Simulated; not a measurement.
## Step by step: formation energy of AlPd (CsCl type, Pm-3m) from the elements

This concerns the formation energy of AlPd (CsCl type, Pm-3m) from the elements. Reaction: Al (fcc) + Pd (fcc) → AlPd (CsCl type). Negative: the products are lower in energy. The value is per atom of the solid.

AlPd (CsCl type, Pm-3m), 4 atoms in the cell; this is a structure built by hand that this text hasn't matched to a measured one. Conventional cell: a = b = c = 3.0760 Å, α = β = γ = 90.00°.

Setting: static, neutral cells (PAW) whose structures rest at the PBE level. The program runs with its PAW set soft_1. Other levels take these structures. The lattices are those relaxed with PBE, so at other levels the solids can be strained. A dispersion term (D3(BJ), or D4 for r2SCAN) was computed beside these levels and is taken off wherever the name lacks it. Space groups of crystals are read within 0.01 Å.

Total energies of the cells in eV, at zero smearing width. They compare only within one column; the weights balance every element.

```tsv
cell	atoms	weight	r2SCAN
AlPd (CsCl type)	4	+1	-15055.91670
Al (fcc)	1	−2	-540.40807
Pd (fcc)	1	−2	-6985.75242
```

r2SCAN: (-15055.91670) − 2 × (-540.40807) − 2 × (-6985.75242) = -3.596 eV; dividing by 4 atoms gives -0.90 eV/atom.

What follows from the r2SCAN value: A formula unit of AlPd has 2 atoms, so it forms with -0.8989 × 2 = -1.798 eV, or -173.5 kJ/mol at 96.485 kJ/mol per eV.
